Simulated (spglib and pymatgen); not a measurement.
## HfNiAs structure problem

An unreduced description of a crystal follows.

```yaml
crystal:
  lattice:
    - [-7.19953, 6.35405, -4.05106]
    - [5.64327, -2.91677, -5.20818]
    - [4.10881, -5.35804, -2.67964]
  atoms:
    - { symbol: As, position: [0.09480, 0.67622, 0.40220] }
    - { symbol: As, position: [0.02762, 0.24340, 0.26784] }
    - { symbol: As, position: [0.59480, 0.17622, 0.11356] }
    - { symbol: As, position: [0.52762, 0.74340, 0.97920] }
    - { symbol: Hf, position: [0.79857, 0.47245, 0.22907] }
    - { symbol: Hf, position: [0.32385, 0.44717, 0.27963] }
    - { symbol: Hf, position: [0.29857, 0.97245, 0.10177] }
    - { symbol: Hf, position: [0.82385, 0.94717, 0.15233] }
    - { symbol: Ni, position: [0.14275, 0.12827, 0.18039] }
    - { symbol: Ni, position: [0.64275, 0.62827, 0.52717] }
    - { symbol: Ni, position: [0.97967, 0.79135, 0.85423] }
    - { symbol: Ni, position: [0.47967, 0.29135, 0.20101] }
```

Problem. Find the space group, the conventional cell and the occupied Wyckoff positions.

Solution. Orthorhombic, point group mmm, Pearson symbol oP12; the primitive cell holds 12 atoms. Sites, in one of the equivalent choices of origin:

Space group Pnma (No. 62); a = 6.4140 Å, b = 3.8351 Å, c = 7.2644 Å, α = 90.00°, β = 90.00°, γ = 90.00°

| atom | site | symmetry | x | y | z |
|---|---|---|---|---|---|
| Hf | 4c | .m. | 0.0126 | 0.7500 | 0.3136 |
| Ni | 4c | .m. | 0.3315 | 0.2500 | 0.4234 |
| As | 4c | .m. | 0.2164 | 0.2500 | 0.1057 |

The structure is the DFT-relaxed one (GGA, GGA+U or r2SCAN) of Materials Project entry mp-1212191. Worked out with spglib and pymatgen to 0.01 Å.
